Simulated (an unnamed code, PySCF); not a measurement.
Gas-phase reaction in SMILES: C[O][Ge]([Br])([Br])[Br] + 5 [H][H] (H2) -> 3 Br (HBr) + C (CH4) + [GeH4] (GeH4) + O (H2O)
Geometries: B3LYP-D3(BJ)/def2-TZVP minima from the unnamed code, one conformer each, not searched for the lowest. Frequencies are from the unnamed code or PySCF.

Wanted: energy of full hydrogenation (0 K, with B3LYP-D3(BJ) harmonic zero-point energies), in kcal/mol. Valence correlation only, unless marked. No spin-orbit coupling. Frozen are the shells of the preceding noble gas and the d and f shells that filled before the atom's block. Non-relativistic. Basis-set limits of correlation are two-point, X^-3; Hartree-Fock from the larger set. [CCSD(T)-MP2]/basis is that difference in the basis named.

```csv
level,program,energy of full hydrogenation (kcal/mol),minus last row
RI-HF/aug-cc-pVQZ,unnamed code,14.0,-19.6
revPBE-D4/def2-TZVPD,unnamed code + dftd4,36.1,2.5
r2SCAN0-D4/def2-TZVPD,unnamed code + dftd4,30.1,-3.5
wB97X-V/def2-TZVPD,unnamed code,28.2,-5.4
B2PLYP-D3(BJ)/def2-TZVPD,unnamed code + dftd3,35.6,2.0
"RI-MP2/CBS(cc-pVTZ,cc-pVQZ)+[CCSD(T)-MP2]/cc-pVQZ",unnamed code,33.0,-0.6
"CCSD(T)/CBS(cc-pVTZ,cc-pVQZ)",unnamed code,33.6,0.0
```
